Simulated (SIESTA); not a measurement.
Band structure of MgGa3 (P1, 4 atoms in the cell).

```
CELL_PARAMETERS angstrom
      4.12840     0.00000     0.00000
      0.00000     4.12840     0.00000
      0.00000     0.00000     4.12840
ATOMIC_POSITIONS crystal
  Mg 0.99986 0.99709 0.00459
  Ga 0.50083 0.49799 0.99923
  Ga 0.99911 0.50230 0.49613
  Ga 0.50020 0.00262 0.50004
```

Computed with GGA PBEsol, numerical atomic orbitals TZP, PseudoDojo PBEsol standard norm-conserving potentials (rewritten from UPF to PSML) in SIESTA.

Settings: XC.functional = GGA; XC.authors = PBEsol; potentials = PseudoDojo PBEsol standard; PAO.BasisSize = TZP; PAO.EnergyShift = 0.01 Ry; MeshCutoff = 400 Ry; kgrid.MonkhorstPack = 5 5 5; OccupationFunction = FD; ElectronicTemperature = 1160.45 K; MaxSCFIterations = 150; SCF.Mixer.Method = Pulay; SCF.Mixer.Weight = 0.25; SCF.Mixer.History = 8; SCF.DM.Tolerance = 1.0E-05.

The starting cell comes from a database of computed structures (which also holds hypothetical and non-ambient phases and stackings), without a prior relaxation at this level. Its atoms were displaced at random from the sites of space group no. 221. Values carry the incompleteness of an atom-centred basis.

Levels in eV from the Fermi level, bands 22 to 27:
| point | 22 | 23 | 24 | 25 | 26 | 27 |
|---|---|---|---|---|---|---|
| Γ | -2.40 | -2.39 | -2.37 | -2.34 | 1.27 | 5.04 |
| X | -1.30 | -0.48 | -0.48 | 0.70 | 0.70 | 1.04 |
| M | -6.80 | -5.00 | 1.82 | 1.83 | 2.09 | 2.17 |
| R | -5.22 | -4.38 | -3.79 | -3.79 | -3.79 | -0.75 |

Bands cross the Fermi level along this path, so the cell is metallic at this level.

Higher empty bands are left out: an atom-centred basis made for the valence describes them poorly.
